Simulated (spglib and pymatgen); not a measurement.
## Cr3GaN in Pm-3m

Space group Pm-3m (No. 221); a = b = c = 3.8292 Å, α = β = γ = 90.00°

```tsv
atom	site	symmetry	x	y	z
Cr	3c	4/mm.m	0.0000	0.5000	0.5000
Ga	1a	m-3m	0.0000	0.0000	0.0000
N	1b	m-3m	0.5000	0.5000	0.5000
```

Question: List all atoms of the conventional cell.

Answer: 5 atoms, in fractional coordinates:

```
atom       x       y       z
----  ------  ------  ------
Cr    0.0000  0.5000  0.5000
Cr    0.5000  0.0000  0.5000
Cr    0.5000  0.5000  0.0000
Ga    0.0000  0.0000  0.0000
N     0.5000  0.5000  0.5000
```

The structure is the DFT-relaxed one (GGA, GGA+U or r2SCAN) of Materials Project entry mp-3000. Worked out with spglib and pymatgen to 0.01 Å.
